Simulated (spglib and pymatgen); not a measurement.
```cif
data_CH2Y2
_chemical_formula_sum 'Y2 H2 C1'
_space_group_name_H-M_alt 'P-3m1'
_space_group_IT_number 164
_space_group_name_Hall '-P 3 2"'
_cell_length_a 3.66591
_cell_length_b 3.66591
_cell_length_c 5.99764
_cell_angle_alpha 90.000
_cell_angle_beta 90.000
_cell_angle_gamma 120.000
loop_
_atom_site_label
_atom_site_type_symbol
_atom_site_symmetry_multiplicity
_atom_site_Wyckoff_symbol
_atom_site_fract_x
_atom_site_fract_y
_atom_site_fract_z
_atom_site_occupancy
Y1 Y 2 d 0.33333 0.66667 0.22469 1
H1 H 2 d 0.66667 0.33333 0.39028 1
C1 C 1 a 0.00000 0.00000 0.00000 1
```

Question: Decompose the zone-centre vibrations into irreducible representations and say which are IR or Raman active.

Answer: Point group -3m, 5 atoms in the primitive cell, 15 modes. Γ = 2A1g + 2Eg + 3A2u + 3Eu. Acoustic: A2u + Eu. IR active: 2A2u + 2Eu. Raman active: 2A1g + 2Eg. Silent: none. (Labels as in phonopy's character tables, standard setting.)

Question: Can this crystal be polar, piezoelectric or chiral, and how many independent tensor components has it?

Answer: 
```
Item                                                                                                  Result
------------------------  ----------------------------------------------------------------------------------
Point group                                                                                              -3m
Centre of inversion                                                                                      yes
Chiral (Sohncke) group                                                                                    no
Spontaneous polarisation                                                                           forbidden
Dielectric tensor                                                      2 independent; non-zero ε11, ε22, ε33
Piezoelectric tensor                                                                                all zero
Elastic tensor            6 independent; non-zero C11, C12, C13, C14, C22, C23, C24, C33, C44, C55, C56, C66
```

(Cartesian frame: a along x, b in the xy plane; Voigt indices.)

Structure: Materials Project mp-644278, relaxed with DFT. By spglib and pymatgen, symprec 0.01 Å.
